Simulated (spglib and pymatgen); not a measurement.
Simulated powder pattern, Fe Kα, λ = 1.93735 Å (kinematic, ideal powder, no thermal factors, no anomalous dispersion; the 14 strongest lines at most, above 1 %, up to 2θ = 90°):

```tsv
2θ (°)	I/Imax (%)
26.94	19
27.64	12
29.53	11
43.91	26
45.90	75
50.06	78
54.03	21
54.42	100
55.53	37
56.68	14
79.30	11
83.56	9.9
84.97	15
88.07	35
```

Q: To which candidate does the pattern belong?
A) HfFe2, P6₃/mmc (No. 194), a = b = 4.9684 Å, c = 16.2231 Å, α = β = 90.00°, γ = 120.00°
B) Fe6Ge5, C2/m (No. 12), a = 9.8873 Å, b = 7.8157 Å, c = 7.7979 Å, α = γ = 90.00°, β = 109.67°
C) HfO2, Fm-3m (No. 225), a = b = c = 5.0322 Å, α = β = γ = 90.00°
D) HfI4, C2/c (No. 15), a = 12.1837 Å, b = 12.1484 Å, c = 13.0725 Å, α = γ = 90.00°, β = 116.06°

A: A, HfFe2, P6₃/mmc (No. 194), a = b = 4.9684 Å, c = 16.2231 Å, α = β = 90.00°, γ = 120.00°

Other candidates: HfO2, DFT-relaxed, Materials Project mp-550893; HfI4, DFT-relaxed, Materials Project mp-569059; Fe6Ge5, DFT-relaxed, Materials Project mp-636946.

Coordinates from mp-1191401 of the Materials Project (computed, not measured). Worked out with spglib and pymatgen to 0.01 Å.
